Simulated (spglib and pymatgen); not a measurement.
Space group Pmn2₁ (No. 31); a = 3.488 Å, b = 4.843 Å, c = 5.450 Å, α = 90.00°, β = 90.00°, γ = 90.00°

```json
[
 {"atom": "Dy", "site": "2a", "symmetry": "m..", "x": "0.5000", "y": "0.2809", "z": "0.4848"},
 {"atom": "H", "site": "2a", "symmetry": "m..", "x": "0.0000", "y": "0.8165", "z": "0.4613"},
 {"atom": "O", "site": "2a", "symmetry": "m..", "x": "0.0000", "y": "0.9842", "z": "0.3539"},
 {"atom": "O", "site": "2a", "symmetry": "m..", "x": "0.5000", "y": "0.4809", "z": "0.1226"}
]
```

Q: What layers does a cut along (011) meet, and what is the surface unit cell?

A: Surface mesh 3.488 Å × 7.291 Å, angle 90.0°, area 25.43 Å². The stacking repeats (up to a lateral shift) every 3.620 Å. Layers (atoms within 0.1 Å grouped), per mesh:

| layer | height (Å) | atoms | gap to next (Å) |
|---|---|---|---|
| 1 | 0.01 | O H | 0.49 |
| 2 | 0.49 | H | 0.22 |
| 3 | 0.71 | O | 0.96 |
| 4 | 1.67 | O | 0.36 |
| 5 | 2.04 | Dy | 0.22 |
| 6 | 2.26 | Dy | 0.38 |
| 7 | 2.64 | O | 0.99 |

The structure is the DFT-relaxed one (GGA, GGA+U or r2SCAN) of Materials Project entry mp-777422. Analysis: spglib and pymatgen, 0.01 Å.
